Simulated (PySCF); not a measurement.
Gas-phase reaction: HCOOH + 2 C3H8 ⇌ 2 CH3OCH3 + C3H6 (propylene)

Computed with PySCF (xtb for GFN2) and rigid-rotor harmonic-oscillator thermochemistry at 1 bar. The comparison is the NASA 1993 polynomial table, which mixes measured and estimated data. † marks an energy on the PBE0/def2-TZVP geometry and frequencies; other levels use their own. MP2 and CCSD(T) freeze the core. 6-31G* has spherical d functions here. All species are closed-shell singlets. B3LYP is the form with VWN-RPA correlation. MP2 isn't extrapolated to the basis-set limit. CCSD(T) isn't extrapolated to the basis-set limit.

| level | ΔH°(298 K), kJ |
|---|---|
| table | 239.4 |
| B3LYP/6-31G* | ___ |
| B3LYP/def2-TZVP† | 228.7 |
| CCSD(T)/def2-SVP† | 260.5 |
| CCSD(T)/def2-TZVPP† | 241.2 |
| GFN2-xTB | 161.7 |
| HF/def2-TZVP† | 224.8 |
| M06-2X/def2-TZVP† | ___ |
| MP2/def2-SVP† | 281.6 |
| MP2/def2-TZVPP† | ___ |
| PBE0/def2-QZVP† | ___ |
| PBE0/def2-SVP† | 257.2 |

### Question
Complete the blanks.

### Answer

- B3LYP/6-31G*, ΔH°(298 K), kJ: 223.4
- M06-2X/def2-TZVP†, ΔH°(298 K), kJ: 223.6
- MP2/def2-TZVPP†, ΔH°(298 K), kJ: 256.8
- PBE0/def2-QZVP†, ΔH°(298 K), kJ: 245.5
